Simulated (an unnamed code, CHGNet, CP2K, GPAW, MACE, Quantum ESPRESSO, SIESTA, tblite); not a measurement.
## Finding the fault: CP2K, BaH9IO5 (P-1) (64 atoms)

Program: CP2K 2026.2, a calculation on a cell of 4 Ba, 36 H, 4 I and 20 O, 12.3 Å³ an atom.

The input, input.inp:

```
&GLOBAL
  PROJECT cell
  RUN_TYPE ENERGY_FORCE
  PRINT_LEVEL LOW
&END GLOBAL
&FORCE_EVAL
  METHOD QS
  STRESS_TENSOR ANALYTICAL
  &DFT
    BASIS_SET_FILE_NAME BASIS_MOLOPT_UZH
    POTENTIAL_FILE_NAME POTENTIAL_UZH
    &MGRID
      CUTOFF 80
      REL_CUTOFF 50
    &END MGRID
    &QS
      EPS_DEFAULT 1.0E-12
    &END QS
    &SCF
      SCF_GUESS ATOMIC
      EPS_SCF 1.0E-06
      MAX_SCF 25
      &OT
        MINIMIZER DIIS
        PRECONDITIONER FULL_ALL
        ENERGY_GAP 0.001
      &END OT
      &OUTER_SCF
        EPS_SCF 1.0E-06
        MAX_SCF 2
      &END OUTER_SCF
      &PRINT
        &RESTART OFF
        &END RESTART
      &END PRINT
    &END SCF
    &XC
      &XC_FUNCTIONAL PBE
      &END XC_FUNCTIONAL
    &END XC
    &PRINT
      &MULLIKEN ON
      &END MULLIKEN
      &LOWDIN ON
      &END LOWDIN
      &MO_CUBES
        NHOMO 1
        NLUMO 4
        WRITE_CUBE F
      &END MO_CUBES
    &END PRINT
  &END DFT
  &SUBSYS
    &CELL
      A 12.56200 0.00000 0.00000
      B -0.13646 8.05984 0.00000
      C -2.35585 -0.10649 7.76792
    &END CELL
    &COORD
      SCALED
      Ba 0.08661 0.03268 0.27550
      Ba 0.41330 0.95953 0.71549
      H 0.15713 0.17697 0.95698
      H 0.34171 0.82965 0.04924
      H 0.24392 0.28255 0.59383
      H 0.25153 0.71555 0.41279
      H 0.14116 0.83457 0.67404
      H 0.35209 0.15995 0.33250
      H 0.17902 0.17201 0.68176
      H 0.31806 0.82732 0.30857
[... 50 atom lines left out ...]
      O 0.57292 0.85556 0.56806
      O 0.92039 0.15915 0.43132
      O 0.59110 0.84603 0.99194
      O 0.91117 0.17195 0.01314
    &END COORD
    &KIND Ba
      BASIS_SET DZVP-MOLOPT-PBE-GTH-q10
      POTENTIAL GTH-PBE-q10
    &END KIND
    &KIND H
      BASIS_SET DZVP-MOLOPT-PBE-GTH-q1
      POTENTIAL GTH-PBE-q1
    &END KIND
    &KIND I
      BASIS_SET DZVP-MOLOPT-PBE-GTH-q7
      POTENTIAL GTH-PBE-q7
    &END KIND
    &KIND O
      BASIS_SET DZVP-MOLOPT-PBE-GTH-q6
      POTENTIAL GTH-PBE-q6
    &END KIND
  &END SUBSYS
  &PRINT
    &FORCES ON
    &END FORCES
    &STRESS_TENSOR ON
    &END STRESS_TENSOR
  &END PRINT
&END FORCE_EVAL
```

The run is started by

```console
OMP_NUM_THREADS=1 cp2k.psmp -i input.inp > output.txt
```

Numbers of over 12 decimals in the logs are rounded to 6 here.

Log:

```text
CP2K| version string:                                       CP2K version 2026.2
 CP2K| Input file name                                                 input.inp
 GLOBAL| Basis set file name                                    BASIS_MOLOPT_UZH
 GLOBAL| Potential file name                                       POTENTIAL_UZH
 GLOBAL| Run type                                                   ENERGY_FORCE
 GLOBAL| Total number of message passing processes                             1
 GLOBAL| Number of threads for this process                                    1
 TOTAL NUMBERS AND MAXIMUM NUMBERS
  Total number of            - Atomic kinds:                                   4
                             - Atoms:                                         64
                             - Shell sets:                                    64
                             - Shells:                                       252
                             - Primitive Cartesian functions:                320
                             - Cartesian basis functions:                    576
[... lines left out ...]
 Number of electrons:                                                        224
[... lines left out ...]
  Step     Update method    Convergence         Total energy    Change
[... lines left out ...]
  Total energy:                                              -490.533731
[... lines left out ...]
  Step     Update method    Convergence         Total energy    Change
[... lines left out ...]
  *** SCF run converged in     6 steps ***
[... lines left out ...]
  Total energy:                                              -490.534176
[... lines left out ...]
  outer SCF loop converged in   2 iterations or   31 steps
[... lines left out ...]
       1     Ba       1          8.633814                              1.366186
       2     Ba       1          8.677812                              1.322188
       3     H        2          0.623205                              0.376795
[...]
# Total charge                            224.000000                  0.000000
 !-----------------------------------------------------------------------------!
 LOWDIN POPULATION ANALYSIS
 #  Atom  Element  Kind  Atomic population                           Net charge
[...]
63     O        4          6.033913                             -0.033913
      64     O        4          5.970246                              0.029754
 # Total charge                            224.000000                  0.000000
  Eigenvalues of the occupied subspace spin            1
      -0.92037165     -0.90565465     -0.90285843     -0.89714450
      -0.74864529     -0.72725056     -0.72580742     -0.71728954
      -0.71624374     -0.70370090     -0.70307730     -0.70220950
[...]
0.03435699      0.03825303      0.04838149      0.05519021
 Fermi Energy [eV] :    1.501802
  Using OT eigensolver for additional unoccupied orbitals spin            1
  Lowest Eigenvalues of the unoccupied subspace spin            1
 WARNING : did not converge in ot_eigensolver
 number of iterations          299  exceeded maximum
 current gradient / target gradient   3.8886034267150861E-004  /    1.0000000000000001E-005
       0.17918508      0.23353688      0.23588159      0.24129798
 HOMO - LUMO gap [eV] :    3.374072
 ENERGY| Total FORCE_EVAL ( QS ) energy [hartree]           -490.534176
 FORCES| Atomic forces [hartree/bohr]
 FORCES|   Atom     x               y               z               |f|
 FORCES|      1  1.37265423E-03  4.70289947E-04  4.97489093E-03   5.18217059E-03
 FORCES|      2 -5.55582597E-03  2.98498407E-03  6.18940824E-03   8.83663433E-03
 FORCES|      3  2.42428408E-01 -8.78350655E-02  1.91228381E-01   3.21021534E-01
[...]
FORCES|     63 -3.78867125E-01  7.90336482E-01 -1.22636688E+00   1.50736452E+00
 FORCES|     64 -5.62343416E-01 -1.93049534E+00 -1.03666630E+00   2.26223770E+00
 FORCES| Sum    -1.69892178E+00 -3.51926623E+00  3.11390718E+00
 FORCES| Total atomic force                                       4.99679776E+00
 STRESS| Analytical stress tensor [bar]
 STRESS|                        x                   y                   z
 STRESS|      x        4.42672786985E+04   1.37519052413E+03   8.67198900210E+03
 STRESS|      y        1.37519052413E+03  -1.16968152571E+05  -9.03105730126E+02
 STRESS|      z        8.67198900210E+03  -9.03105730126E+02   1.05523761966E+05
 STRESS| 1/3 Trace                                             1.09409626979E+04
```

Elapsed: 4.1 min, on 1 thread of Arm Neoverse V2, shared host; peak memory 0.38 GiB.

Banners, paths, timers and routine set-up lines are dropped from the logs unmarked, and long logs keep their key lines alone; longer cuts are marked.

The solver for the empty levels stopped short of its threshold, so the gap is rough; its iterations count in the time.

Against a plane-wave PBE reference and this program's sound run:

* r.m.s. difference of force components: 31490 meV/Å
* longest difference of force vectors: 138600 meV/Å
* force difference over r.m.s. force: 2373 %
* slope of forces against the reference's: 4.441
* energy less the same-level run's: 22.66 meV/atom
* r.m.s. force difference from the same-level run: 31490 meV/Å

Q: Name the fault.

A grid cutoff far too low: cutoff 80 Ry. The sound run has cutoff 600 Ry.

The run converged all the same, so the exit status doesn't show the fault.

[Also dropped from logs without a mark: logging warnings of Python, and SIESTA's first energy breakdown and zero terms.]

[Logs are printed without paths, hosts, clocks, repeated set-up lines and the standing remarks that a program may print on its own settings, such as how far it seeks lower states.]

[Hosts, paths, dates, database ids (printed as entryN), source tags and the programs' standing remarks are cut or masked in the printed files.]

[This study's Quantum ESPRESSO runs used version 7.5.]
